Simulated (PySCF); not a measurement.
Homolysis of single bonds, series Si Br-H. Isolated molecules, 0 K electronic values unless said otherwise. Strings in code marks are SMILES.

These are PBE-D3(BJ)/def2-TZVP // B3LYP-D3(BJ)/def2-TZVP (PySCF) values and carry that method's errors. 

```tsv
species	dipole moment (D)
whole molecule (`Br[Si](Br)(Br)Br`)	0.00
radical fragment (`Br[Si](Br)Br`)	0.35
whole molecule (`Br[SiH](Br)Br`)	0.60
radical fragment (`Br[SiH]Br`)	0.84
whole molecule (`Br[SiH2]Br`)	1.03
radical fragment (`[SiH2]Br`)	___
```

Q: Complete the blanks.

A: 
- radical fragment (`[SiH2]Br`), dipole moment (D): 1.02
